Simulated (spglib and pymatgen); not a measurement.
Space group Pnma (No. 62); a = 10.363 Å, b = 3.418 Å, c = 12.016 Å, α = β = γ = 90.00°

| atom | site | symmetry | x | y | z |
|---|---|---|---|---|---|
| Ba | 4c | .m. | 0.2468 | 0.2500 | 0.3502 |
| Er | 4c | .m. | 0.0779 | 0.2500 | 0.6083 |
| Er | 4c | .m. | 0.0728 | 0.2500 | 0.1105 |
| O | 4c | .m. | 0.2094 | 0.7500 | 0.1557 |
| O | 4c | .m. | 0.1135 | 0.7500 | 0.4827 |
| O | 4c | .m. | 0.4808 | 0.2500 | 0.2174 |
| O | 4c | .m. | 0.0691 | 0.2500 | 0.9263 |

Problem. Generate every atomic position in the conventional cell.

Solution. 28 atoms, in fractional coordinates:

```
atom       x       y       z
----  ------  ------  ------
Ba    0.2468  0.2500  0.3502
Ba    0.2532  0.7500  0.8502
Ba    0.7468  0.2500  0.1498
Ba    0.7532  0.7500  0.6498
Er    0.0779  0.2500  0.6083
Er    0.4221  0.7500  0.1083
Er    0.5779  0.2500  0.8917
Er    0.9221  0.7500  0.3917
Er    0.0728  0.2500  0.1105
Er    0.4272  0.7500  0.6105
Er    0.5728  0.2500  0.3895
Er    0.9272  0.7500  0.8895
O     0.2094  0.7500  0.1557
O     0.2906  0.2500  0.6557
O     0.7094  0.7500  0.3443
O     0.7906  0.2500  0.8443
O     0.1135  0.7500  0.4827
O     0.3865  0.2500  0.9827
O     0.6135  0.7500  0.0173
O     0.8865  0.2500  0.5173
O     0.0192  0.7500  0.7174
O     0.4808  0.2500  0.2174
O     0.5192  0.7500  0.7826
O     0.9808  0.2500  0.2826
O     0.0691  0.2500  0.9263
O     0.4309  0.7500  0.4263
O     0.5691  0.2500  0.5737
O     0.9309  0.7500  0.0737
```

Coordinates from mp-1193827 of the Materials Project (computed, not measured). Worked out with spglib and pymatgen to 0.01 Å.
